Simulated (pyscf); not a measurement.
Single points on ωB97X-D3(BJ)/def2-SVP structures (PySCF, gas phase).

Task: HO–Si(OH)(OH)–OH + HBr -> HO–Si(OH)(OH)–Br + H₂O
Surface: singlet. Broken: O–Si, Br–H. Formed: Br–Si, H–O. Give ΔE‡ and ΔE from ωB97M-D3(BJ)/def2-TZVP, relative to the separated reactants.

Result: ΔE‡ = 60.3 kJ/mol, ΔE = +23.1 kJ/mol. Zero-point energy shifts the barrier by +15.8 kJ/mol. It is a four-centre exchange, with an imaginary mode of 165i cm⁻¹. On the reactant side the descent ends in a complex, 26.4 kJ/mol under the separated species and 79.6 kJ/mol under the saddle at ωB97X-D3(BJ)/def2-TZVP. On the product side the descent ends in an adduct with a O–Si contact (not fully relaxed), 1.8 kJ/mol under the separated species and 46.1 kJ/mol under the saddle at ωB97X-D3(BJ)/def2-TZVP. What is counted as broken (O–Si) persists as a longer contact in the product adduct; parting that adduct is a step of its own. One saddle was located; it need not be the lowest between these sides. Elements up to Kr have no core potential and no relativistic terms here.
